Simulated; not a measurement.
Worked example: self-consistent single point of CdF₂ (P1, 3 atoms in the cell) in the unnamed code.

Computed with PBE (plane waves, PAW; the unnamed code).

The change in words: atoms moved at random. Reference geometry:
```xyz
3
Lattice="0.0000 2.6950 2.6950 2.6950 0.0000 2.6950 2.6950 2.6950 0.0000" Properties=species:S:1:pos:R:3 pbc="T T T"
Cd     0.0000     0.0000     0.0000
F      1.3475     1.3475     1.3475
F      4.0425     4.0425     4.0425
```

Reference input (self-consistent single point, DFT, PBE, plane waves, default PAW files): basis.ecutwfc = 420 eV; kpoints.mp_grid.grid = 7 7 7; hamiltonian.xc = pbe; hamiltonian.pseudopotentials = {kind: paw} (the program's default PAW files); scf.occupations.method = fermi_dirac; scf.occupations.width = 0.05 eV. This run's input differs from it in these lines:

Input for the unnamed code:
```diff
@@ -7,5 +7,5 @@
   atoms:
-    - { symbol: Cd, position: [0.00000000, 0.00000000, 0.00000000] }
-    - { symbol: F, position: [0.25000000, 0.25000000, 0.25000000] }
-    - { symbol: F, position: [0.75000000, 0.75000000, 0.75000000] }
+    - { symbol: Cd, position: [0.00575700, 0.00488500, -0.00960000] }
+    - { symbol: F, position: [0.24561800, 0.25151700, 0.24342500] }
+    - { symbol: F, position: [0.74862500, 0.74359900, 0.76617600] }
 basis:
```

Log, with long lists cut:

```
SCF iter   1: F=—  HF=-9872.119305 eV  |F-HF|=—  |Δ(HF+E_count)|=         —  Δρ=6.09e-4  dr2=2.53e-5  ethr=1.77e-3  ⟨swp⟩=5.8  Hψ=14758  notcnv=0
all-band conjugate gradients solve this SCF's bands
preconditioner: auto → none
SCF iter   2: F=—  HF=-9872.120322 eV  |F-HF|=—  |Δ(HF+E_count)|=   1.02e-3  Δρ=3.23e-4  dr2=1.61e-5  ethr=7.43e-8  ⟨swp⟩=3.0  Hψ=9208  notcnv=0
SCF iter   3: F=—  HF=-9872.120386 eV  |F-HF|=—  |Δ(HF+E_count)|=   6.46e-5  Δρ=1.83e-4  dr2=2.59e-6  ethr=4.74e-8  ⟨swp⟩=2.0  Hψ=5843  notcnv=0
SCF iter   4: F=—  HF=-9872.120415 eV  |F-HF|=—  |Δ(HF+E_count)|=   2.84e-5  Δρ=7.44e-5  dr2=6.02e-7  ethr=7.60e-9  ⟨swp⟩=2.0  Hψ=5574  notcnv=0
SCF iter   5: F=—  HF=-9872.120419 eV  |F-HF|=—  |Δ(HF+E_count)|=   4.18e-6  Δρ=2.28e-5  dr2=1.18e-7  ethr=1.77e-9  ⟨swp⟩=2.0  Hψ=5848  notcnv=0
SCF iter   6: F=-9872.120419 eV  HF=-9872.120419 eV  |F-HF|=4.18e-9  |Δ(HF+E_count)|=   1.23e-7  Δρ=8.14e-6  dr2=1.82e-8  ethr=2.94e-10  ⟨swp⟩=5.0  Hψ=13550  notcnv=0
SCF 1 converged in 6 iterations: F = -9872.120419 eV  dr2 = 1.82e-8
Free energy (F): -9872.120419 eV
Internal energy: -9872.120419 eV  (E = F + TS)
E sigma→0 (E₀):  -9872.120419 eV
Fermi energy:    8.051170 eV
--- Forces (eV/Å), atoms counted from 1 ---
  atom   1  Cd     0.06153479     0.05870808    -0.20556817
  atom   2  F      0.09448040     0.19676685     0.06796937
  atom   3  F     -0.15602222    -0.25547970     0.13761271
--- Stress (GPa, compression-positive) ---
        5.563925      -0.124296       0.600595
       -0.124296       5.689447       0.331257
        0.600595       0.331257       5.445969
  P = ⅓ Tr σ = 5.5664 GPa (55.664 kbar)
  The stress holds the Pulay correction. Without it, at fixed plane waves, as pw.x and ABINIT print it: P = 4.8947 GPa
```

The run converged in 6 iterations. Against the reference run the free energy rises by 5.5 meV/atom, the pressure goes from 5.32 to 5.57 GPa, the largest force goes from 0.000 to 0.329 eV/Å and the gap on the mesh goes from 3.156 to 3.127 eV.

The starting cell has typed, rounded lattice constants, without a prior relaxation at this level. For this run, on top of that: atoms moved at random. With a pressure of about 6 GPa the cell is away from its equilibrium volume at this level. The unnamed code's pressure includes its estimate of the finite-basis (Pulay) stress. Without the estimate this run gives 4.89 GPa.
